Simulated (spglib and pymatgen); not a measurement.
## NdNiAs in P-6m2

Space group P-6m2 (No. 187); a = b = 4.096 Å, c = 4.067 Å, α = β = 90.00°, γ = 120.00°

```tsv
atom	site	symmetry	x	y	z
Nd	1f	-6m2	0.6667	0.3333	0.5000
Ni	1c	-6m2	0.3333	0.6667	0.0000
As	1a	-6m2	0.0000	0.0000	0.0000
```

### Question
Describe the stacking of atomic layers parallel to (101) and the surface mesh of an ideal cut.

### Answer
Surface mesh 4.096 Å × 5.772 Å, angle 110.8°, area 22.10 Å². The stacking repeats (up to a lateral shift) every 2.673 Å. Layers (atoms within 0.1 Å grouped), per mesh:

```csv
layer,height (Å),atoms,gap to next (Å)
1,0.00,As,0.45
2,0.45,Nd,0.45
3,0.89,Ni,1.78
```

Coordinates from mp-1206685 of the Materials Project (computed, not measured). Worked out with spglib and pymatgen to 0.01 Å.
